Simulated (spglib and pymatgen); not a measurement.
Total pair distribution g(r) of the ideal crystal, all pairs weighted alike, broadened by a Gaussian of σ = 0.08 Å:

```
r (Å) | g(r)
      1.7 |  0.00
      1.8 | # 0.12
      1.9 | ######### 1.19
      2.0 | ################## 2.47
      2.1 | ######## 1.07
      2.2 | # 0.10
      2.3 |  0.00
      2.4 |  0.00
      2.5 |  0.00
      2.6 |  0.04
      2.7 | ##### 0.68
      2.8 | ################# 2.32
      2.9 | ############# 1.84
      3.0 | ################ 2.17
      3.1 | ############################## 4.13
      3.2 | ############### 2.09
      3.3 | ########### 1.52
      3.4 | ########### 1.53
      3.5 | ### 0.36
      3.6 | # 0.07
      3.7 | #### 0.49
      3.8 | ####### 0.92
      3.9 | #### 0.49
      4.0 | ## 0.34
      4.1 | # 0.15
      4.2 | # 0.12
      4.3 | ###### 0.85
      4.4 | ########### 1.51
      4.5 | #### 0.58
      4.6 | # 0.08
      4.7 | # 0.18
      4.8 | ## 0.31
      4.9 | ####### 1.00
      5.0 | ############ 1.59
      5.1 | ######## 1.10
      5.2 | ############# 1.78
      5.3 | #################### 2.71
      5.4 | ###################### 3.08
      5.5 | ############## 1.98
      5.6 | ###### 0.79
      5.7 | # 0.09
      5.8 |  0.00
      5.9 |  0.00
      6.0 | # 0.13
```

Question: Pick the candidate that matches the pair distribution.
(A) KCdF3, Pm-3m (No. 221), a = b = c = 4.3821 Å, α = β = γ = 90.00°
(B) K2HfF6, Fm-3m (No. 225), a = b = c = 8.7599 Å, α = β = γ = 90.00°
(C) Rb2HfF6, P-3m1 (No. 164), a = b = 6.0701 Å, c = 4.7682 Å, α = β = 90.00°, γ = 120.00°
(D) KMgF3, Pm-3m (No. 221), a = b = c = 3.9785 Å, α = β = γ = 90.00°

Answer: B, K2HfF6, Fm-3m (No. 225), a = b = c = 8.7599 Å, α = β = γ = 90.00°

Other candidates: KMgF3, DFT-relaxed, Materials Project mp-3448; KCdF3, DFT-relaxed, Materials Project mp-10175; Rb2HfF6, DFT-relaxed, Materials Project mp-13947.

Structure: Materials Project mp-8414, relaxed with DFT. Analysis: spglib and pymatgen, 0.01 Å.
